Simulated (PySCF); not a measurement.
Gas-phase reaction: CSe2 + 6 O → 2 SeO2 + CO2

Method: PySCF energies (xtb for GFN2) plus ideal-gas RRHO corrections (1 bar). † marks an energy on the PBE0/def2-TZVP geometry and frequencies; other levels use their own. 6-31G* has spherical d functions here. Open shells (unrestricted): O (multiplicity 3, electronic degeneracy 9); the rest are closed-shell singlets. GFN2 has no spin-polarisation term. Spin-orbit splitting is ignored; it lowers the true energy and changes the entropy of O. Se: all electrons, no relativistic terms. The harmonic model lacks anharmonicity and excited electronic states, which grow with temperature; levels with a mode under 35 cm⁻¹ are left out.

```json
[
 {"level": "BLYP/def2-TZVP†", "ΔE electronic, kJ": "-2492", "ΔH°(298 K), kJ": "-2463", "ΔS°(298 K), J/K": "-495", "ΔG°(1000 K), kJ": "-1948"},
 {"level": "GFN2-xTB", "ΔE electronic, kJ": "-4539", "ΔH°(298 K), kJ": "-4513", "ΔS°(298 K), J/K": "-498", "ΔG°(1000 K), kJ": "-3996"},
 {"level": "HF/6-31G*", "ΔE electronic, kJ": "-752", "ΔH°(298 K), kJ": "-719", "ΔS°(298 K), J/K": "-497", "ΔG°(1000 K), kJ": "-200"},
 {"level": "HF/def2-TZVP†", "ΔE electronic, kJ": "-913", "ΔH°(298 K), kJ": "-885", "ΔS°(298 K), J/K": "-495", "ΔG°(1000 K), kJ": "-370"},
 {"level": "M06-2X/def2-TZVP†", "ΔE electronic, kJ": "-2290", "ΔH°(298 K), kJ": "-2261", "ΔS°(298 K), J/K": "-495", "ΔG°(1000 K), kJ": "-1747"},
 {"level": "PBE/def2-SVP", "ΔE electronic, kJ": "-2577", "ΔH°(298 K), kJ": "-2552", "ΔS°(298 K), J/K": "-492", "ΔG°(1000 K), kJ": "-2041"},
 {"level": "PBE/def2-TZVP†", "ΔE electronic, kJ": "-2601", "ΔH°(298 K), kJ": "-2572", "ΔS°(298 K), J/K": "-495", "ΔG°(1000 K), kJ": "-2057"},
 {"level": "r2SCAN/def2-TZVP†", "ΔE electronic, kJ": "-2392", "ΔH°(298 K), kJ": "-2363", "ΔS°(298 K), J/K": "-495", "ΔG°(1000 K), kJ": "-1848"},
 {"level": "LDA/def2-TZVP†", "ΔE electronic, kJ": "-3094", "ΔH°(298 K), kJ": "-3065", "ΔS°(298 K), J/K": "-495", "ΔG°(1000 K), kJ": "-2550"},
 {"level": "ωB97M-V/def2-TZVP†", "ΔE electronic, kJ": "-2344", "ΔH°(298 K), kJ": "-2316", "ΔS°(298 K), J/K": "-495", "ΔG°(1000 K), kJ": "-1801"},
 {"level": "ωB97X-V/def2-TZVP†", "ΔE electronic, kJ": "-2354", "ΔH°(298 K), kJ": "-2325", "ΔS°(298 K), J/K": "-495", "ΔG°(1000 K), kJ": "-1810"}
]
```
ΔH° is lowest at GFN2-xTB and highest at HF/6-31G*. No reference value is set beside these.
